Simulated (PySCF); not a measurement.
Gas-phase reaction: 4 SiHCl₂ + Si₂O₂ → 4 SiCl + 2 H₂O + 2 SiCl₂

Method: PySCF energies plus ideal-gas RRHO corrections (1 bar). † marks an energy on the PBE0/def2-TZVP geometry and frequencies; other levels use their own. MP2 and CCSD(T) freeze the core. Open shells (unrestricted): SiHCl₂ (multiplicity 2), SiCl (multiplicity 2); the rest are closed-shell singlets. Spin-orbit splitting is ignored; it lowers the true energy and changes the entropy of SiCl. B3LYP is the form with VWN-RPA correlation. SiHCl₂, Si₂O₂: computed as isolated molecules; such fragments, hydroxides, amides, oligomers or adducts are transient or little studied in the gas. MP2 isn't extrapolated to the basis-set limit. CCSD(T) isn't extrapolated to the basis-set limit.

| level | ΔH°(298 K), kJ |
|---|---|
| B3LYP/def2-TZVP† | … |
| BLYP/def2-TZVP† | 702 |
| CCSD(T)/def2-SVP† | 708 |
| CCSD(T)/def2-TZVPP† | 774 |
| MP2/def2-SVP† | … |
| PBE/def2-SVP | 760 |
| r2SCAN/def2-TZVP† | 888 |
| LDA/def2-TZVP† | … |
| ωB97M-V/def2-TZVP† | … |

Task: Fill in the missing entries.

Result: 
- B3LYP/def2-TZVP†, ΔH°(298 K), kJ: 753
- MP2/def2-SVP†, ΔH°(298 K), kJ: 796
- LDA/def2-TZVP†, ΔH°(298 K), kJ: 892
- ωB97M-V/def2-TZVP†, ΔH°(298 K), kJ: 796
